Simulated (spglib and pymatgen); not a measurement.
Film: YGa6, P4/nbm, origin choice 1 (No. 125), a = b = 5.9239 Å, c = 7.5135 Å, α = β = γ = 90.00°.

Substrate: Pt, Fm-3m (No. 225), a = b = c = 3.9432 Å, α = β = γ = 90.00°; face (110).

Question: Find a small coincidence cell for low-index faces of YGa6 on Pt (110), and its misfit.

Answer: This is not unique; one that fits is lattice matching after Zur and McGill, cells up to 250 Å², about 3 % in length and 1 % in angle, strain as put on the film; geometry alone, chemistry at the interface ignored.

```tsv
film face	film meshes	substrate meshes	area (Å²)	side 1 (Å)	side 2 (Å)	angle (°)	strain 1 (%)	strain 2 (%)
(001)	none	–	–	–	–	–	–	–
(100)	none	–	–	–	–	–	–	–
(110)	none	–	–	–	–	–	–	–
(101)	4	21	230.9	11.83	19.52	90.0	-0.2	+2.0
```

Pt: Coordinates from mp-126 of the Materials Project (computed, not measured).

The structure is the DFT-relaxed one (GGA, GGA+U or r2SCAN) of Materials Project entry mp-30681. Worked out with spglib and pymatgen to 0.01 Å.
